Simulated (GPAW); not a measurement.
```
CELL_PARAMETERS angstrom
      4.01543     0.00000     0.00000
     -2.00772     3.47746     0.00000
      0.00000     0.00000     6.81288
ATOMIC_POSITIONS crystal
  Ca 0.00000 0.00000 0.00000
  Zn 0.33333 0.66667 0.63328
  Zn 0.66667 0.33333 0.36672
  P  0.66667 0.33333 0.73625
  P  0.33333 0.66667 0.26375
```

Method: PBEsol, GPAW PAW datasets PBEsol (made by gpaw-setup) (plane waves; GPAW).

The set-up and first iterations of a GPAW log for CaZn₂P₂ (P-3m1, 5 atoms in the cell):

```
Input parameters:
  convergence: {bands: -4}
  kpts: {gamma: True,
         size: (8, 8, 4)}
  maxiter: 100
  mode: {ecut: 800,
         name: pw}
  nbands: -6
  occupations: {name: fermi-dirac,
                width: 0.05}
  symmetry: {symmorphic: False,
             tolerance: 0.0005}
  xc: PBEsol

species:
  Ca:
    name: Calcium
    Z: 20.0
    valence: 10
    core: 10
    charge: 0.0
    file: Ca.PBEsol.gz

    # Using partial waves for Ca as LCAO basis

  Zn:
    name: Zinc
    Z: 30.0
    valence: 12
    core: 18
    charge: 0.0
    file: Zn.PBEsol.gz

    # Using partial waves for Zn as LCAO basis

  P:
    name: Phosphorus
    Z: 15.0
    valence: 5
    core: 10
    charge: 0.0
    file: P.PBEsol.gz

    # Using partial waves for P as LCAO basis

Reference energy: -134706.827285  # eV

Spin-paired calculation

Convergence criteria:
 Maximum [total energy] change in last 3 cyles: 0.0005 eV / valence electron
   [... lines left out ...]
  Total Charge: 0.000000

Density mixing:
  Method: separate
  Backend: pulay
  Linear mixing parameter: 0.05
  old densities: 5
  Damping of long wavelength oscillations: 50

Hamiltonian:
  XC and Coulomb potentials evaluated on a 54*54*90 grid
  External potential:
    NoExternalPotential

XC parameters: PBEsol with 2 nearest neighbor stencil

Number of atoms: 5
Number of atomic orbitals: 31
Number of bands in calculation: 28
Number of valence electrons: 44
Bands to converge: 24

Density initialized from atomic densities
  28 bands from LCAO basis set

Atomic positions and initial magnetic moments

Positions:
   0 Ca     0.000000    0.000000    0.000000    ( 0.0000,  0.0000,  0.0000)
   1 Zn    -0.000002    2.318310    4.314461    ( 0.0000,  0.0000,  0.0000)
   2 Zn     2.007717    1.159154    2.498419    ( 0.0000,  0.0000,  0.0000)
   3 P      2.007717    1.159154    5.015983    ( 0.0000,  0.0000,  0.0000)
   4 P     -0.000002    2.318310    1.796897    ( 0.0000,  0.0000,  0.0000)

Unit cell:
           periodic     x           y           z      points  spacing
  1. axis:    yes    4.015430    0.000000    0.000000    27     0.1288
  2. axis:    yes   -2.007715    3.477464    0.000000    27     0.1288
  3. axis:    yes    0.000000    0.000000    6.812880    45     0.1514

  Lengths:   4.015430   4.015430   6.812880
  Angles:   90.000000  90.000000 120.000003

Effective grid spacing dv^(1/3) = 0.1426
     iter     time        total  log10-change:
                         energy   eigst   dens
iter:   1 --:--:--   -20.685243   +0.96
iter:   2 --:--:--   -21.049173   +0.43  -1.17
iter:   3 --:--:--   -20.607748   -0.28  -1.22
iter:   4 --:--:--   -20.701329   -0.75  -1.41
iter:   5 --:--:--   -20.637113   -1.15  -1.57
iter:   6 --:--:--   -20.657123   -1.56  -1.91
iter:   7 --:--:--   -20.616816   -2.06  -1.97
iter:   8 --:--:--   -20.614906   -2.50  -2.16
iter:   9 --:--:--   -20.615998c  -2.99  -2.69
iter:  10 --:--:--   -20.613453c  -3.39  -2.49
iter:  11 --:--:--   -20.613386c  -3.15  -2.61
iter:  12 --:--:--   -20.612138c  -3.40  -2.81
iter:  13 --:--:--   -20.612332c  -3.68  -2.92
```

### Question
Will this run converge, and how will it end?

### Answer
The run converged in 26 iterations. Convergence of the loop says nothing yet on basis, mesh or lower states. It ends on: free energy E − TS (from the program's reference atoms) -20.6117 eV; top of the valence band (on the code's own zero) 5.93 eV; gap on the k-point mesh 0.76 eV; pressure -1.73 GPa; largest force (vector length) 0.021 eV/Å. The log goes on:

```
   [... 2 lines left out ...]
iter:  16 --:--:--   -20.611673c  -4.30  -3.43
iter:  17 --:--:--   -20.611676c  -4.65  -3.56
iter:  18 --:--:--   -20.611697c  -4.73  -3.71
iter:  19 --:--:--   -20.611655c  -5.00  -3.61
iter:  20 --:--:--   -20.611654c  -5.98  -4.10c
iter:  21 --:--:--   -20.611658c  -6.20  -4.34c
iter:  22 --:--:--   -20.611654c  -6.49  -4.36c
iter:  23 --:--:--   -20.611652c  -6.35  -4.52c
iter:  24 --:--:--   -20.611652c  -7.03  -4.76c
iter:  25 --:--:--   -20.611652c  -7.20  -4.90c
iter:  26 --:--:--   -20.611652c  -7.99c -4.89c
Converged after 26 iterations.

Dipole moment: (0.000000, -0.000000, -0.000000) |e|*Ang

Energy contributions relative to reference atoms: (reference = -134706.827285)

Kinetic:        +15.617011
Potential:       -9.099681
External:        +0.000000
XC:             -26.422157
Entropy (-ST):   -0.000010
Local:           -0.706819
SIC:             +0.000000
--------------------------
Free energy:    -20.611657
Extrapolated:   -20.611652

Showing only first 2 kpts
 Kpt  Band  Eigenvalues  Occupancy
  0    20      5.92514    1.99865
  0    21      5.92516    1.99865
  0    22      6.89795    0.00001
  0    23      7.59042    0.00000

  1    20      5.63933    2.00000
  1    21      5.63935    2.00000
  1    22      6.90657    0.00001
  1    23      8.08447    0.00000

Fermi level: 6.29003

Gap: 0.755 eV
Transition (v -> c):
  (s=0, k=0, n=21, [0.00, 0.00, 0.00]) -> (s=0, k=32, n=22, [0.50, 0.50, 0.00])
Direct/indirect transitions are different
Direct gap: 0.973 eV
Transition at: (s=0, k=0, n=21, [0.00, 0.00, 0.00])
Energy (eV): -20.611652

Forces in eV/Ang:
  0 Ca   -0.00000    0.00000    0.00000
  1 Zn    0.00000   -0.00000   -0.01453
  2 Zn    0.00000    0.00000    0.01453
  3 P    -0.00000    0.00000    0.02056
  4 P     0.00000   -0.00000   -0.02056

Stress tensor:
     0.010602     0.000000     0.000000
     0.000000     0.010602     0.000000
     0.000000     0.000000     0.011113
Stress (GPa, Voigt): [1.6987 1.6987 1.7805 0.     0.     0.    ]
```

For comparison: a first run (DFT LDA (Perdew-Wang 92), plane waves, GPAW PAW datasets LDA (gpaw-data 1.0.1)) was changed to give this one (xc: LDA → PBEsol; potentials: GPAW PAW datasets PBEsol (made by gpaw-setup)), and from it to this one the pressure goes from -4.48 to -1.73 GPa, the largest force goes from 0.087 to 0.021 eV/Å and the gap on the mesh goes from 0.711 to 0.755 eV.

The starting cell comes from a database of computed structures (which also holds hypothetical and non-ambient phases and stackings), without a prior relaxation at this level.

The run was DFT PBEsol, plane waves, GPAW PAW datasets PBEsol (made by gpaw-setup). Main settings of its input:

```
key                        value
-------------------  -----------
mode                          pw
ecut                      800 eV
xc                        PBEsol
kpts                       8 8 4
mesh shift (steps)         0 0 0
occupations.name     fermi-dirac
occupations.width        0.05 eV
nbands                        -6
convergence.bands             -4
symmetry.symmorphic        false
symmetry.tolerance        0.0005
maxiter                      100
```
